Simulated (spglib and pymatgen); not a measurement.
Film: Sr(Cu2As)2, R-3m, hexagonal axes (No. 166), a = b = 4.1568 Å, c = 23.6405 Å, α = β = 90.00°, γ = 120.00°.

Substrate: Pt, Fm-3m (No. 225), a = b = c = 3.9432 Å, α = β = γ = 90.00°; face (110).

Task: How well do low-index faces of Sr(Cu2As)2 match Pt (110)? Give a small common cell within about 3 % in length and 1 % in angle.

Result: One answer among several that fit: lattice matching after Zur and McGill, cells up to 250 Å², about 3 % in length and 1 % in angle, strain as put on the film; geometry alone, chemistry at the interface ignored.

```csv
film face,film meshes,substrate meshes,area (Å²),side 1 (Å),side 2 (Å),angle (°),strain 1 (%),strain 2 (%)
(001),10,14,153.9,8.36,18.50,84.2,+0.6,+2.1
(100),2,18,197.9,8.36,23.66,90.0,+0.6,+0.1
(110),4,21,230.9,8.36,27.60,90.0,+1.5,+0.2
(012),none,–,–,–,–,–,–,–
```

Pt: Coordinates from mp-126 of the Materials Project (computed, not measured).

Coordinates from mp-10441 of the Materials Project (computed, not measured). (spglib and pymatgen; tolerance 0.01 Å.)
